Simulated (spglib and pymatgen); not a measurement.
# CsReOF6: a form to analyse

Space group P2₁/c (No. 14); a = 8.218 Å, b = 7.275 Å, c = 10.990 Å, α = γ = 90.00°, β = 92.65°

```
atom  site  symmetry       x       y       z
----  ----  --------  ------  ------  ------
Cs      4e         1  0.2197  0.2413  0.4995
Re      4e         1  0.7166  0.2798  0.2371
O       4e         1  0.5787  0.2600  0.3479
F       4e         1  0.2695  0.0469  0.2465
F       4e         1  0.1723  0.5530  0.2207
F       4e         1  0.1039  0.8381  0.1492
F       4e         1  0.6228  0.0866  0.1352
F       4e         1  0.8725  0.3133  0.1092
F       4e         1  0.5599  0.3901  0.1215
```

Primitive lattice vectors (Å):
```
 8.2183   0.0000   0.0000
 0.0000   7.2752   0.0000
-0.5083   0.0000  10.9780
```

Compute the reciprocal basis b1, b2, b3 (a_i·b_j = 2π δ_ij).

rows in 1/Å:
```
0.7645  0.0000  0.0354
0.0000  0.8636  0.0000
0.0000  0.0000  0.5723
```

Zone volume 0.3779 Å⁻³.

Reduce the Γ-centred 6×6×4 Monkhorst–Pack mesh by symmetry and time reversal: how many points are left?

56 of 144.

Coordinates from mp-557451 of the Materials Project (computed, not measured). Analysis: spglib and pymatgen, 0.01 Å.
